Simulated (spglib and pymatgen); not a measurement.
Simulated powder pattern, Cu Kα, λ = 1.54184 Å (kinematic, ideal powder, no thermal factors, no anomalous dispersion; the 14 strongest lines at most, above 1 %, up to 2θ = 90°):

```tsv
2θ (°)	I/Imax (%)
29.85	6.4
30.70	14
30.98	7.7
32.70	22
41.74	6.8
43.34	27
43.81	16
44.12	33
44.17	100
63.92	10
64.57	7.2
81.19	15
81.53	7.2
89.99	7.0
```

Task: Pick the candidate that matches the pattern.
(A) Tb6Ni2Sn, Immm (No. 71), a = 9.4686 Å, b = 9.8081 Å, c = 10.0241 Å, α = β = γ = 90.00°
(B) Zr5GaSn3, P6₃/mcm (No. 193), a = b = 8.6934 Å, c = 5.8969 Å, α = β = 90.00°, γ = 120.00°
(C) Ho4Ga12Ni, Im-3m (No. 229), a = b = c = 8.4722 Å, α = β = γ = 90.00°
(D) Ga3Ni5Sn2, Cmcm (No. 63), a = 4.1055 Å, b = 12.3987 Å, c = 11.5464 Å, α = β = γ = 90.00°

Result: D, Ga3Ni5Sn2, Cmcm (No. 63), a = 4.1055 Å, b = 12.3987 Å, c = 11.5464 Å, α = β = γ = 90.00°

Other candidates: Zr5GaSn3, DFT-relaxed, Materials Project mp-31207; Tb6Ni2Sn, DFT-relaxed, Materials Project mp-1105993; Ho4Ga12Ni, DFT-relaxed, Materials Project mp-1106064.

Structure: Materials Project mp-1106177, relaxed with DFT. By spglib and pymatgen, symprec 0.01 Å.
